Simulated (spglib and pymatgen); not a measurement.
```
CELL_PARAMETERS angstrom
      4.62972     0.00000     0.00000
      0.00000     4.62972     0.00000
      0.00000     0.00000     4.62972
ATOMIC_POSITIONS crystal
  V  0.00000 0.50000 0.74791
  V  0.00000 0.50000 0.25209
  V  0.74791 0.00000 0.50000
  V  0.25209 0.00000 0.50000
  V  0.50000 0.74791 0.00000
  V  0.50000 0.25209 0.00000
  Fe 0.50000 0.50000 0.50000
  Ni 0.00000 0.00000 0.00000
```

**Question.** What is the symmetry of this crystal? Give space group, standard cell and sites.

**Answer.** Cubic, point group m-3, Pearson symbol cP8; the primitive cell holds 8 atoms. Sites, in one of the equivalent choices of origin:

Space group Pm-3 (No. 200); a = 4.6297 Å, b = 4.6297 Å, c = 4.6297 Å, α = 90.00°, β = 90.00°, γ = 90.00°

| atom | site | symmetry | x | y | z |
|---|---|---|---|---|---|
| V | 6f | mm2.. | 0.0000 | 0.5000 | 0.2521 |
| Fe | 1b | m-3. | 0.5000 | 0.5000 | 0.5000 |
| Ni | 1a | m-3. | 0.0000 | 0.0000 | 0.0000 |

The structure is the DFT-relaxed one (GGA, GGA+U or r2SCAN) of Materials Project entry mp-1216443. Worked out with spglib and pymatgen to 0.01 Å.
